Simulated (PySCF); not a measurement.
Gas-phase reaction: 2 CS2 + 5 H2 → 4 H2S + C2H2 (acetylene)

Method: PySCF energies plus ideal-gas RRHO corrections (1 bar). 'Table' is the NASA 1993 thermochemical table (part measured, part estimated). † marks an energy on the PBE0/def2-TZVP geometry and frequencies. CCSD(T) freezes the core. All species are closed-shell singlets. CCSD(T) isn't extrapolated to the basis-set limit.

CCSD(T)/def2-TZVPP† gives ΔH°(298 K) = -86.7 kJ.

What does PBE0/def2-QZVP† give, and where does the table lie?

PBE0/def2-QZVP†: -97.0 kJ. Table: -87.7 kJ.
